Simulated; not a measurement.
Species: sum formula ZnNH2F (charge 0, singlet). 
Geometry from a B3LYP-D3(BJ)/def2-TZVP optimisation:
```xyz
5

Zn    -0.0012     0.0264    -0.0189
F      0.6678     1.2832    -1.0449
N     -0.5468    -1.3318     1.0593
H     -1.1867    -1.9848     0.6234
H     -0.9606    -1.0348     1.9346
```
Charge 0, spin multiplicity 1.

Total electronic energies in hartree. Cores are frozen in the correlated levels unless marked. No spin-orbit coupling. Frozen are the shells of the preceding noble gas and the d and f shells that filled before the atom's block. Non-relativistic. CBS marks a two-point X^-3 extrapolation of the correlation energy; Hartree-Fock from the larger set. [CCSD(T)-MP2]/basis is that difference in the basis named. The program attaches cautions to a run behind MP2/STO-3G: other amplitudes.

| level | program | energy (Eh) |
|---|---|---|
| HF/6-31G* | unnamed code | -1932.57392 |
| HF/def2-QZVPP | unnamed code | -1933.01147 |
| RI-HF/def2-TZVPPD | unnamed code | -1932.96229 |
| RI-HF/def2-QZVPPD | unnamed code | -1933.01157 |
| r2SCAN/def2-TZVPD | unnamed code | -1935.22059 |
| BHLYP/def2-TZVPD | unnamed code | -1935.19178 |
| r2SCANh-D4/def2-TZVPD | unnamed code + dftd4 | -1935.19517 |
| r2SCANh/def2-TZVPD | unnamed code | -1935.19469 |
| B2GP-PLYP-D4/def2-TZVPD | unnamed code + dftd4 | -1934.76419 |
| B2PLYP/def2-TZVPD | unnamed code | -1934.91050 |
| RPA@PBE/def2-QZVPP | unnamed code | -1934.42329 |
| MP2/STO-3G | unnamed code | -1910.35734 |
| RI-MP2/def2-QZVPPD | unnamed code | -1934.07147 |
| SCS-MP2/def2-TZVPP | unnamed code | -1933.87428 |
| RI-MP2/CBS(def2-TZVPPD,def2-QZVPPD)+[CCSD(T)-MP2]/def2-TZVPPD | unnamed code | -1934.1117 |

Totals of different functionals don't rank their quality; only differences between species are comparable.
